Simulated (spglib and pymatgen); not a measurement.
Space group C2/c (No. 15); a = 5.711 Å, b = 10.933 Å, c = 11.988 Å, α = 90.00°, β = 93.54°, γ = 90.00°

```csv
atom,site,symmetry,x,y,z
La,8f,1,0.2609,0.2932,0.1509
La,8f,1,0.2392,0.1054,0.4253
Ga,8f,1,0.2695,0.0015,0.6628
N,8f,1,0.2181,0.1005,0.0282
N,4e,2,0.0000,0.0082,0.7500
N,4e,2,0.0000,0.5991,0.2500
N,8f,1,0.1740,0.3226,0.3704
```

Question: Which reflections appear in the electron diffraction pattern down [112]?

Answer: one of each Friedel pair, out to 0.71 1/Å (kinematic intensities, thin crystal, no double diffraction; above 0.5 % of the strongest):

```csv
hkl,g (1/Å),d (Å),I (%)
1 -3 1,0.339,2.951,96
1 3 -2,0.361,2.769,100
2 -2 0,0.396,2.527,4.4
0 4 -2,0.402,2.486,73
2 2 -2,0.421,2.375,5.0
2 -4 1,0.517,1.933,52
1 -5 2,0.521,1.919,18
1 5 -3,0.545,1.834,1.7
2 4 -3,0.556,1.799,45
3 -3 0,0.594,1.685,4.4
0 6 -3,0.603,1.657,31
3 3 -3,0.632,1.583,6.7
2 -6 2,0.678,1.475,23
4 0 -2,0.711,1.406,13
1 -7 3,0.713,1.402,1.0
```

The structure is the DFT-relaxed one (GGA, GGA+U or r2SCAN) of Materials Project entry mp-568036. Worked out with spglib and pymatgen to 0.01 Å.
